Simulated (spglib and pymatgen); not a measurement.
```cif
data_Ca20Ir4
_chemical_formula_sum 'Ca20 Ir4'
_space_group_name_H-M_alt 'Pnma'
_space_group_IT_number 62
_space_group_name_Hall '-P 2ac 2n'
_cell_length_a 7.66032
_cell_length_b 15.76290
_cell_length_c 6.78580
_cell_angle_alpha 90.000
_cell_angle_beta 90.000
_cell_angle_gamma 90.000
loop_
_space_group_symop_operation_xyz
  'x, y, z'
  '-x, -y, -z'
  '-x+1/2, -y, z+1/2'
  'x+1/2, y, -z+1/2'
  'x+1/2, -y+1/2, -z+1/2'
  '-x+1/2, y+1/2, z+1/2'
  '-x, y+1/2, -z'
  'x, -y+1/2, z'
loop_
_atom_site_label
_atom_site_type_symbol
_atom_site_symmetry_multiplicity
_atom_site_Wyckoff_symbol
_atom_site_fract_x
_atom_site_fract_y
_atom_site_fract_z
_atom_site_occupancy
Ca1 Ca 4 c 0.09239 0.25000 0.84608 1
Ca2 Ca 8 d 0.19329 0.56687 0.14153 1
Ca3 Ca 8 d 0.46645 0.14603 0.17742 1
Ir1 Ir 4 c 0.26130 0.25000 0.46562 1
```

Do the factor-group analysis of the Γ-point phonons.

Point group mmm, 24 atoms in the primitive cell, 72 modes. Γ = 10Ag + 8B1g + 10B2g + 8B3g + 8Au + 10B1u + 8B2u + 10B3u. Acoustic: B1u + B2u + B3u. IR active: 9B1u + 7B2u + 9B3u. Raman active: 10Ag + 8B1g + 10B2g + 8B3g. Silent: 8Au. (Labels as in phonopy's character tables, standard setting.)

Coordinates from mp-570356 of the Materials Project (computed, not measured). Analysis: spglib and pymatgen, 0.01 Å.
